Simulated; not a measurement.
## CsGeI3: a form to analyse

The cell below is in an arbitrary setting: basis, origin, orientation and order of atoms are not standard.

```
CELL_PARAMETERS angstrom
     -6.40015     5.48950    -0.48587
     -1.95923    -3.13919    -9.65949
     -3.69783    -4.44386    -1.49814
ATOMIC_POSITIONS crystal
  Cs 0.85146 0.02814 0.34794
  Cs 0.35146 0.52814 0.84794
  Ge 0.35146 0.02814 0.84794
  Ge 0.85146 0.52814 0.34794
  I  0.60146 0.77814 0.09794
  I  0.10146 0.27814 0.59794
  I  0.10146 0.77814 0.09794
  I  0.85146 0.52814 0.84794
  I  0.60146 0.27814 0.59794
  I  0.35146 0.02814 0.34794
```

Task: What is the symmetry of this crystal? Give space group, standard cell and sites.

Result: Cubic, point group m-3m, Pearson symbol cP5, cubic perovskite structure; the primitive cell holds 5 atoms. Sites, in one of the equivalent choices of origin:

Space group Pm-3m (No. 221); a = 5.972 Å, b = 5.972 Å, c = 5.972 Å, α = 90.00°, β = 90.00°, γ = 90.00°

```csv
atom,site,symmetry,x,y,z
Cs,1a,m-3m,0.0000,0.0000,0.0000
Ge,1b,m-3m,0.5000,0.5000,0.5000
I,3c,4/mm.m,0.0000,0.5000,0.5000
```

The structure was relaxed: HSE06, not spin-polarised, no dispersion term. This is a model phase: the elements were set into a structure type, and it need not exist. By spglib and pymatgen, symprec 0.01 Å.
